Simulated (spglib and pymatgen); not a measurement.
Er(CrGe)₆: a form to analyse

Here is the system:

```
CELL_PARAMETERS angstrom
      5.10146     0.00000     0.00000
     -2.55073     4.41799     0.00000
      0.00000     0.00000     8.30576
ATOMIC_POSITIONS crystal
  Er 0.00000 0.00000 0.00000
  Cr 0.50000 0.50000 0.74975
  Cr 0.50000 0.50000 0.25025
  Cr 0.00000 0.50000 0.74975
  Cr 0.00000 0.50000 0.25025
  Cr 0.50000 0.00000 0.74975
  Cr 0.50000 0.00000 0.25025
  Ge 0.66667 0.33333 0.00000
  Ge 0.33333 0.66667 0.00000
  Ge 0.66667 0.33333 0.50000
  Ge 0.33333 0.66667 0.50000
  Ge 0.00000 0.00000 0.65457
  Ge 0.00000 0.00000 0.34543
```

### Question
What is the symmetry of this crystal? Give space group, standard cell and sites.

### Answer
Hexagonal, point group 6/mmm, Pearson symbol hP13; the primitive cell holds 13 atoms. Sites, in one of the equivalent choices of origin:

Space group P6/mmm (No. 191); a = 5.101 Å, b = 5.101 Å, c = 8.306 Å, α = 90.00°, β = 90.00°, γ = 120.00°

```csv
atom,site,symmetry,x,y,z
Er,1a,6/mmm,0.0000,0.0000,0.0000
Cr,6i,2mm,0.5000,0.5000,0.2502
Ge,2c,-6m2,0.3333,0.6667,0.0000
Ge,2d,-6m2,0.3333,0.6667,0.5000
Ge,2e,6mm,0.0000,0.0000,0.3454
```

Coordinates from mp-1105108 of the Materials Project (computed, not measured). Analysis: spglib and pymatgen, 0.01 Å.
